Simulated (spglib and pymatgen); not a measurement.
```
CELL_PARAMETERS angstrom
      6.28707     0.00000     0.00000
      0.00000     6.28707     0.00000
      0.00000     0.00000     6.28707
ATOMIC_POSITIONS crystal
  Sb 0.88113 0.38113 0.11887
  Sb 0.61887 0.61887 0.61887
  Sb 0.38113 0.11887 0.88113
  Sb 0.11887 0.88113 0.38113
  Pt 0.50645 0.00645 0.49355
  Pt 0.99355 0.99355 0.99355
  Pt 0.00645 0.49355 0.50645
  Pt 0.49355 0.50645 0.00645
  S  0.11482 0.61482 0.88518
  S  0.38518 0.38518 0.38518
  S  0.61482 0.88518 0.11482
  S  0.88518 0.11482 0.61482
```

Task: Give it as an XYZ file.

Result: 
```xyz
12
Lattice="6.2871 0.0000 0.0000 0.0000 6.2871 0.0000 0.0000 0.0000 6.2871" Properties=species:S:1:pos:R:3 pbc="T T T"
Sb     5.5397     2.3962     0.7473
Sb     3.8909     3.8909     3.8909
Sb     2.3962     0.7473     5.5397
Sb     0.7473     5.5397     2.3962
Pt     3.1841     0.0406     3.1030
Pt     6.2465     6.2465     6.2465
Pt     0.0406     3.1030     3.1841
Pt     3.1030     3.1841     0.0406
S      0.7219     3.8654     5.5652
S      2.4217     2.4217     2.4217
S      3.8654     5.5652     0.7219
S      5.5652     0.7219     3.8654
```

Coordinates from mp-1102850 of the Materials Project (computed, not measured). Worked out with spglib and pymatgen to 0.01 Å.
